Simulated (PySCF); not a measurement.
Gas-phase reaction: 3 SiH2 + SiF4 → SiH3F + 3 SiHF

Computed with PySCF and rigid-rotor harmonic-oscillator thermochemistry at 1 bar. † marks an energy on the PBE0/def2-TZVP geometry and frequencies; other levels use their own. CCSD(T) freezes the core. 6-31G* has spherical d functions here. All species are closed-shell singlets. B3LYP is the form with VWN-RPA correlation. SiHF: computed as isolated molecules; such fragments, hydroxides, amides, oligomers or adducts are transient or little studied in the gas. CCSD(T) isn't extrapolated to the basis-set limit; its ΔH°(298 K) is -16.6 kJ in def2-SVP and -7.6 kJ in def2-TZVPP. The harmonic model lacks anharmonicity and excited electronic states, which grow with temperature; levels with a mode under 35 cm⁻¹ are left out.

ΔH° and ΔS° at 298 K: B3LYP/6-31G* -17 kJ, 49 J/K; CCSD(T)/def2-TZVPP† -8 kJ, 49 J/K; HF/6-31G* 21 kJ, 50 J/K; PBE/def2-SVP -47 kJ, 48 J/K; PBE/def2-TZVP† -47 kJ, 49 J/K.

**Question.** With the heat capacities included, give log10 K (1 bar) at 500, 1000, 1400, 1800, 2000 K from B3LYP/6-31G*, CCSD(T)/def2-TZVPP†, HF/6-31G*, PBE/def2-SVP, PBE/def2-TZVP†.

**Answer.** 
```csv
T (K),B3LYP/6-31G*,CCSD(T)/def2-TZVPP†,HF/6-31G*,PBE/def2-SVP,PBE/def2-TZVP†
500,4.3,3.3,0.4,7.3,7.4
1000,3.2,2.7,1.2,4.7,4.7
1400,2.8,2.5,1.4,3.9,4.0
1800,2.6,2.4,1.5,3.4,3.5
2000,2.5,2.4,1.6,3.3,3.4
```
